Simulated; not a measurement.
The crystal is ZrSeS (1T monolayer).

The cell holds 3 atoms: 1 Zr, 1 S and 1 Se. Its edges and angles: a = 3.707 Å, b = 3.707 Å, c = 29.300 Å, α = 90.0°, β = 90.0°, γ = 120.0°. Vacuum lies along c.

```xyz
3
Lattice="3.7074 0.0000 0.0000 -1.8537 3.2107 0.0000 0.0000 0.0000 29.3000" Properties=species:S:1:pos:R:3
Zr    0.0000    0.0000   14.7723
S     0.0000    2.1405   16.1694
Se    1.8537    1.0702   13.1306
```

The structure was relaxed with PBE-D3(BJ). In the band run's own cell and settings the largest force is 0.09 eV/Å. The runs that relaxed it are not among those shown.

Gaps computed with an electronic-structure code without a self-energy: PBE 0.64 eV and HSE06 1.34 eV.

**Question.** Estimate the G0W0@PBE gap with 6×6×1 mesh, 514 empty bands, screening to 75 eV, PAW set soft_1 files.

About 1.54 eV: on its mesh the run moves the gap from 0.64 eV by +0.90 eV. Among the scalar-relativistic levels given, HSE06 is nearest (−0.20 eV). Bands and cutoff are finite, so the gap is not at the basis limit. The miss can reach some tenths of an eV and take either sign; the mesh is an error of its own. The mesh in the plane is coarse for a sheet; gap and any exciton binding can still move on denser ones. The many-body steps are scalar-relativistic: spin-orbit coupling is not in them.

Measured cost of this study's runs, whether or not they are used above (ZrSeS, 3 atoms, k-mesh 6×6×1, cutoff 420 eV), all on 4 threads of AMD EPYC 7R13 (Zen 3), shared host:

| run | level | empty bands | screening cutoff | frequencies | wall time |
| --- | --- | --- | --- | --- | --- |
| SCF and bands | PBE | – | – | – | 3.2 s |
| G0W0 | PBE | 514 | 75 eV | contour deformation | 3.8 min |
| SCF and bands | HSE06 | – | – | – | 58 s |

[Paths, hosts, dates, memory and timing lines, banners, echoed tables and standing remarks are left out of the program output.]

[Logs are printed without paths, hosts, clocks, repeated set-up lines and the standing remarks that a program may print on its own settings, such as how far it seeks lower states.]

[Runs of the session that timed out or met a known fault of the program may be left out.]

[Cells called generated may have been cut or substituted from an entry of the Crystallography Open Database or the Materials Project.]

[Hosts, paths, dates, database ids (printed as entryN), source tags and the programs' standing remarks are cut or masked in the printed files.]
